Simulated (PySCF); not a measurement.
Gas-phase reaction: NH3 + 2 C3H5 (allyl) → NH + 3 C2H4

Computed with PySCF and rigid-rotor harmonic-oscillator thermochemistry at 1 bar. The comparison is the NASA 1993 polynomial table, which mixes measured and estimated data. S°(298 K) at PBE0/def2-TZVP differs from the NASA 1993 table for C3H5 (allyl) (-17 J/mol/K); whether the harmonic model or the table's entry is off was not settled. † marks an energy on the PBE0/def2-TZVP geometry and frequencies; other levels use their own. CCSD(T) freezes the core. 6-31G* has spherical d functions here. Open shells (unrestricted): C3H5 (allyl) (multiplicity 2), NH (multiplicity 3); the rest are closed-shell singlets. B3LYP is the form with VWN-RPA correlation. CCSD(T) isn't extrapolated to the basis-set limit; its ΔH°(298 K) is 188.5 kJ in def2-SVP and 205.3 kJ in def2-TZVPP. The harmonic model lacks anharmonicity and excited electronic states, which grow with temperature; levels with a mode under 35 cm⁻¹ are left out. The table's entry may be an old estimate for C3H5 (allyl), NH (not checked at source). Warning, spin contamination: C3H5 (allyl) (CCSD(T)/def2-SVP†, CCSD(T)/def2-TZVPP†, HF/6-31G*).

log10 K (1 bar standard state):

```tsv
T (K)	table	B3LYP/6-31G*	CCSD(T)/def2-SVP†	CCSD(T)/def2-TZVPP†	HF/6-31G*
500	-18.2	-16.1	-12.9	-14.7	-11.0
1000	-6.8	-4.8	-3.3	-4.2	-2.4
1400	-3.5	-1.7	-0.6	-1.2	-0.1
1600	-2.5	-0.7	0.2	-0.3	0.6
2500	0.0	1.6	2.2	1.9	2.3
```
Ten kJ in ΔG° is worth 1.04 decades in K at 500 K and 0.21 at 2500 K.
